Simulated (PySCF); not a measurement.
C4H6N2, SMILES C(/C(C)=N/C)#N. Atoms are numbered in the order given.

```xyz
12

C      1.9052    -1.0732    -0.3568
N      1.1325     0.0944    -0.0350
C     -0.1352    -0.0048     0.0062
C     -0.9510    -1.2428    -0.2511
C     -0.8731     1.2005     0.3346
N     -1.5026     2.1381     0.5927
H      1.7340    -1.8924     0.3655
H      2.9755    -0.8279    -0.3484
H      1.6514    -1.4710    -1.3565
H     -2.0258    -1.0541    -0.1441
H     -0.7584    -1.6188    -1.2688
H     -0.6610    -2.0410     0.4510
```
Charge 0, spin multiplicity 1.

Coordinates come from a PBE0-D3(BJ)/def2-SVP optimisation. A frequency run showed that this geometry is not a minimum. The structure was generated by enumeration; whether it is a known compound was not checked.

Two levels are set side by side: PBE/pcSseg-1 (PySCF) and KT2/pcSseg-1 (PySCF). GIAO shifts against NH3 (¹⁵N), TMS (¹H), TMS (¹³C) at the same level; non-relativistic, no solvent, atoms listed together averaged. Differences are taken from unrounded values.

```
quantity              KT2    PBE  PBE minus KT2
------------------  -----  -----  -------------
δ(¹³C) of C1 (ppm)   42.8   44.4            1.6
δ(¹⁵N) of N2 (ppm)  398.0  427.9           29.9
δ(¹³C) of C3 (ppm)  144.6  153.7            9.1
δ(¹³C) of C4 (ppm)   21.0   21.8            0.8
δ(¹³C) of C5 (ppm)  113.8  121.6            7.8
δ(¹⁵N) of N6 (ppm)  283.0  304.4           21.4
```

Rough cost on one machine, each run with all the roots and properties that it gave: KT2 against PBE within a factor of 2.
